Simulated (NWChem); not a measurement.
|  | SMILES | formula | geometry optimised at |
|---|---|---|---|
| A | [F][Ba][F] | BaF2 | PBE-D3(BJ)/def2-SVP |
| B | [Ga]([CH3])([OH])[OH] | CH5GaO2 | PBE0/def2-SVP |
| C | [SH][Pb][OH] | PbH2SO, singlet | PBE0/def2-SVP |
| D | [F][Hf]([F])([F])[CH3] | CH3F3Hf | PBE0/def2-SVP |

### Question
Rank by dipole moment, lowest first, as NWChem gives it at MN15-L/def2-SVP; def2 core potentials past Kr. Flexible species stand in one conformer each, which need not be the lowest.

### Answer
D (0.85 D), B (2.13 D), C (2.81 D), A (7.50 D)
